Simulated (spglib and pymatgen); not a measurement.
HgPPd5 in P4/mmm

Space group P4/mmm (No. 123); a = 3.951 Å, b = 3.951 Å, c = 7.061 Å, α = 90.00°, β = 90.00°, γ = 90.00°

```json
[
 {"atom": "Hg", "site": "1c", "symmetry": "4/mmm", "x": "0.5000", "y": "0.5000", "z": "0.0000"},
 {"atom": "P", "site": "1b", "symmetry": "4/mmm", "x": "0.0000", "y": "0.0000", "z": "0.5000"},
 {"atom": "Pd", "site": "4i", "symmetry": "2mm.", "x": "0.0000", "y": "0.5000", "z": "0.3029"},
 {"atom": "Pd", "site": "1a", "symmetry": "4/mmm", "x": "0.0000", "y": "0.0000", "z": "0.0000"}
]
```

Question: Decompose the zone-centre vibrations into irreducible representations and say which are IR or Raman active.

Answer: Point group 4/mmm, 7 atoms in the primitive cell, 21 modes. Γ = A1g + B1g + 2Eg + 4A2u + B2u + 5Eu. Acoustic: A2u + Eu. IR active: 3A2u + 4Eu. Raman active: A1g + B1g + 2Eg. Silent: B2u. (Labels as in phonopy's character tables, standard setting.)

Coordinates from mp-1025302 of the Materials Project (computed, not measured). Worked out with spglib and pymatgen to 0.01 Å.
